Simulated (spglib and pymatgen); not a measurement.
## Ba2H6Ru: one structure

Space group Fm-3m (No. 225); a = b = c = 8.0673 Å, α = β = γ = 90.00°

| atom | site | symmetry | x | y | z |
|---|---|---|---|---|---|
| Ba | 8c | -43m | 0.2500 | 0.2500 | 0.2500 |
| H | 24e | 4m.m | 0.0000 | 0.0000 | 0.2142 |
| Ru | 4a | m-3m | 0.0000 | 0.0000 | 0.0000 |

Task: Which reflections appear in the electron diffraction pattern down [210]?

Result: one of each Friedel pair, out to 0.74 1/Å (kinematic intensities, thin crystal, no double diffraction; above 0.5 % of the strongest):

```
hkl      g (1/Å)  d (Å)  I (%)
-------  -------  -----  -----
002        0.248  4.034     51
004        0.496  2.017    100
2 -4 0     0.554  1.804     11
2 -4 2     0.607  1.647     53
2 -4 -2    0.607  1.647     53
2 -4 4     0.744  1.345    6.0
2 -4 -4    0.744  1.345    6.0
006        0.744  1.345    4.9
```

Structure: Materials Project mp-697038, relaxed with DFT. Worked out with spglib and pymatgen to 0.01 Å.
